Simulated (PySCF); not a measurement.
Gas-phase reaction: SiH4 + 2 SiHCl3 ⇌ 3 SiH2Cl2

Energies from PySCF, thermal terms from the rigid-rotor harmonic-oscillator model, ideal gas at 1 bar. The comparison is the NASA 1993 polynomial table, which mixes measured and estimated data. † marks an energy on the PBE0/def2-TZVP geometry and frequencies; other levels use their own. CCSD(T) freezes the core. 6-31G* has spherical d functions here. All species are closed-shell singlets. For this reaction the table lies outside the span of B3LYP, CCSD(T), M06-2X, MP2, PBE0, r2SCAN, ωB97M-V, ωB97X-V in their largest bases here; which side is off was not settled. CCSD(T) isn't extrapolated to the basis-set limit; its ΔH°(298 K) is 15.2 kJ in def2-SVP and 7.9 kJ in def2-TZVPP. The harmonic model lacks anharmonicity and excited electronic states, which grow with temperature; levels with a mode under 35 cm⁻¹ are left out. The table's entry may be an old estimate for SiHCl3, SiH2Cl2 (not checked at source).

```tsv
level	ΔH°(298 K), kJ	minus table	ΔG°(1400 K), kJ
table	-3.4	-	-39.4
BLYP/def2-TZVP†	3.4	6.8	-31.5
CCSD(T)/def2-SVP†	15.2	18.6	-19.6
HF/6-31G*	-11.4	-8.0	-47.4
HF/def2-TZVP†	-6.8	-3.4	-41.6
PBE0/def2-QZVP†	4.8	8.2	-30.0
PBE0/def2-SVP†	13.6	17.0	-21.2
PBE0/def2-TZVP	6.2	9.6	-28.6
ωB97M-V/def2-TZVP†	10.2	13.6	-24.6
```
